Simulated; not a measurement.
In doubt: one-shot GW on d or f shells is unsure, so the values of those runs are not to be relied on.

Rows from a G0W0 calculation on KSrCeNbO6 (F-43m) (G0W0 on PBE, plane waves, PAW; PAW set soft_1; 4×4×4 mesh, 843 empty bands, screening to 180 eV, PAW set soft_1 files), in eV. Spin-orbit coupling is left out.

```csv
row,Σx,Σc,Vxc,Z
A,-22.51,-13.04,-37.41,0.56
B,-25.48,4.48,-20.51,0.70
C,-23.54,-12.34,-37.67,0.56
```

Q: Which rows are filled states and which are empty ones, and how can one tell?

Filled: B. Empty: A and C. The sign of Σc tells: for a filled state bare exchange, which holds its interaction with itself, lies below Vxc (Σx − Vxc is -5.0 eV or lower here) and screening gives part back as a positive Σc. For an empty state Σx lies above Vxc (+14.1 eV or more) and the Coulomb hole leaves Σc negative.

Cost of the run (G0W0, PBE, KSrCeNbO6, 10 atoms, k-mesh 4×4×4, cutoff 420 eV, 843 empty bands, screening cutoff 180 eV, contour deformation): 61 s of wall time on 1 × NVIDIA H100 80GB HBM3 (shared by up to 6 runs) with 2 threads of AMD EPYC 7R13 (Zen 3), shared host.

[Paths, hosts, dates, memory and timing lines, banners, echoed tables and standing remarks are left out of the program output.]

[Logs are printed without paths, hosts, clocks, repeated set-up lines and the standing remarks that a program may print on its own settings, such as how far it seeks lower states.]

[Runs of the session that timed out or met a known fault of the program may be left out.]

[Cells called generated may have been cut or substituted from an entry of the Crystallography Open Database or the Materials Project.]

[Hosts, paths, dates, database ids (printed as entryN), source tags and the programs' standing remarks are cut or masked in the printed files.]
